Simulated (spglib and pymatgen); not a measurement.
Simulated powder pattern, Cu Kα1, λ = 1.54056 Å (kinematic, ideal powder, no thermal factors, no anomalous dispersion; the 14 strongest lines at most, above 1 %, up to 2θ = 90°):

```tsv
2θ (°)	I/Imax (%)
18.52	43
30.47	80
35.90	18
37.55	78
43.64	100
47.79	5.8
54.16	28
57.74	6.5
63.42	52
66.70	5.7
71.99	12
76.10	17
80.15	16
88.11	14
```

Q: To which candidate does the pattern belong?
A. K2LiCrF6, Fm-3m (No. 225), a = b = c = 8.1164 Å, α = β = γ = 90.00°
B. K2LiCuF6, Fm-3m (No. 225), a = b = c = 8.0997 Å, α = β = γ = 90.00°
C. K2LiScF6, Fm-3m (No. 225), a = b = c = 8.2896 Å, α = β = γ = 90.00°
D. KRb2ScF6, I4/m (No. 87), a = b = 6.2724 Å, c = 9.1066 Å, α = β = γ = 90.00°

A: C, K2LiScF6, Fm-3m (No. 225), a = b = c = 8.2896 Å, α = β = γ = 90.00°

Other candidates: KRb2ScF6, DFT-relaxed, Materials Project mp-9348; K2LiCuF6, DFT-relaxed, Materials Project mp-1207213; K2LiCrF6, DFT-relaxed, Materials Project mp-1111927.

Structure: Materials Project mp-1111110, relaxed with DFT. By spglib and pymatgen, symprec 0.01 Å.
